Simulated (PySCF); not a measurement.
Gas-phase reaction: InHCl2 + H → InH2Cl + Cl

Method: PySCF energies plus ideal-gas RRHO corrections (1 bar). † marks an energy on the PBE0/def2-TZVP geometry and frequencies. CCSD(T) freezes the core. Open shells (unrestricted): H (multiplicity 2), Cl (multiplicity 2, electronic degeneracy 6); the rest are closed-shell singlets. Spin-orbit splitting is ignored; it lowers the true energy and changes the entropy of Cl. B3LYP is the form with VWN-RPA correlation. In: scalar-relativistic def2 core potential, no spin-orbit coupling. InHCl2, InH2Cl: computed as isolated molecules; such fragments, hydroxides, amides, oligomers or adducts are transient or little studied in the gas. CCSD(T) isn't extrapolated to the basis-set limit; its ΔH°(298 K) is 81.1 kJ in def2-SVP and 86.5 kJ in def2-TZVPP. The harmonic model lacks anharmonicity and excited electronic states, which grow with temperature; levels with a mode under 35 cm⁻¹ are left out. Soft modes under 120 cm⁻¹ make the harmonic entropy rough for InHCl2.

ΔH° and ΔS° at 298 K: B3LYP/def2-TZVP† 79 kJ, 16 J/K; CCSD(T)/def2-TZVPP† 86 kJ, 16 J/K; M06-2X/def2-TZVP† 111 kJ, 16 J/K.

Question: With the heat capacities included, give log10 K (1 bar) at 600, 800, 1200, 2000, 2500 K from B3LYP/def2-TZVP†, CCSD(T)/def2-TZVPP†, M06-2X/def2-TZVP†.

Answer: 
```csv
T (K),B3LYP/def2-TZVP†,CCSD(T)/def2-TZVPP†,M06-2X/def2-TZVP†
600,-6.1,-6.8,-8.9
800,-4.5,-5.0,-6.6
1200,-2.9,-3.2,-4.3
2000,-1.6,-1.8,-2.4
2500,-1.2,-1.4,-1.9
```
